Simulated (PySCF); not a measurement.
BeF, charge +1. Atoms are numbered in the order given.

```xyz
2

Be     0.0000     0.0000    -0.9123
F      0.0000     0.0000     0.4055
```
Charge +1, spin multiplicity 1.

Geometry optimised at PBE0-D3(BJ)/def2-TZVPD. The spin state was assumed, not searched.

All values below come from C-PCM-ωB97X/def2-TZVPD in PySCF.

The values are the electrostatic part of the solvation free energy, E(continuum) − E(gas) at the gas-phase geometry, in a cavity of scaled van der Waals radii (PySCF's table); cavitation and dispersion terms are not included. A continuum can't describe solvent molecules that bind to the metal. In vacuum the orbital gap is 13.32 eV.

| solvent | ε | ΔG(elec) (kcal/mol) | gap (eV) |
|---|---|---|---|
| water | 78.36 | -106.5 | 15.21 |
| ethanol | 24.85 | -103.5 | 15.16 |
| toluene | 2.37 | -61.7 | 14.42 |
